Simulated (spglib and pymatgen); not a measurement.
Space group Pnma (No. 62); a = 9.2394 Å, b = 3.0308 Å, c = 10.6977 Å, α = 90.00°, β = 90.00°, γ = 90.00°

```
atom  site  symmetry       x       y       z
----  ----  --------  ------  ------  ------
Ca      4c       .m.  0.2428  0.2500  0.6542
Ga      4c       .m.  0.0647  0.2500  0.8885
Ga      4c       .m.  0.0819  0.2500  0.3956
O       4c       .m.  0.0823  0.2500  0.0721
O       4c       .m.  0.0275  0.7500  0.2836
O       4c       .m.  0.3822  0.2500  0.0228
O       4c       .m.  0.2959  0.2500  0.3381
```

Task: How many optical modes are there at Γ, of which symmetry, and which show in IR and Raman spectra?

Result: Point group mmm, 28 atoms in the primitive cell, 84 modes. Γ = 14Ag + 7B1g + 14B2g + 7B3g + 7Au + 14B1u + 7B2u + 14B3u. Acoustic: B1u + B2u + B3u. IR active: 13B1u + 6B2u + 13B3u. Raman active: 14Ag + 7B1g + 14B2g + 7B3g. Silent: 7Au. (Labels as in phonopy's character tables, standard setting.)

Coordinates from mp-4959 of the Materials Project (computed, not measured). By spglib and pymatgen, symprec 0.01 Å.
